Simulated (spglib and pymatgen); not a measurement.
**Ho6Bi2Rh: one structure**

A powder of Ho$_{6}$Bi$_{2}$Rh is hexagonal.

Simulated powder pattern, Cu Kα, λ = 1.54184 Å (kinematic, ideal powder, no thermal factors, no anomalous dispersion; the 18 strongest lines at most, above 1 %, up to 2θ = 90°):

```
2θ (°)  I/Imax (%)
------  ----------
21.32          6.4
30.50          100
32.82           58
32.98           72
37.36           40
39.61           42
43.42          6.7
43.92           24
50.68           13
55.90           26
58.59           12
59.00           22
60.21           29
63.18           19
72.41          8.8
73.04          7.8
73.78          7.1
76.03           11
```

Q: Index the lines and give the lattice centring and cell parameters.

A: Centring P, a = b = 8.337 Å, c = 4.123 Å, α = β = 90.00°, γ = 120.00°. Lines: 21.32° (1 1 -2 0), 30.50° (1 1 -2 1), 32.82° (2 1 -3 0), 32.98° (2 0 -2 1), 37.36° (3 0 -3 0), 39.61° (2 1 -3 1), 43.42° (2 2 -4 0), 43.92° (0002), 50.68° (3 1 -4 1), 55.90° (2 1 -3 2), 58.59° (4 1 -5 0), 59.00° (3 0 -3 2), 60.21° (3 2 -5 1), 63.18° (4 1 -5 1), 72.41° (1 1 -2 3), 73.04° (4 2 -6 1), 73.78° (2 0 -2 3), 76.03° (4 1 -5 2). The structure behind the pattern has space group P-62m (No. 189); the lines alone need not fix it.

Coordinates from mp-975589 of the Materials Project (computed, not measured). Worked out with spglib and pymatgen to 0.01 Å.
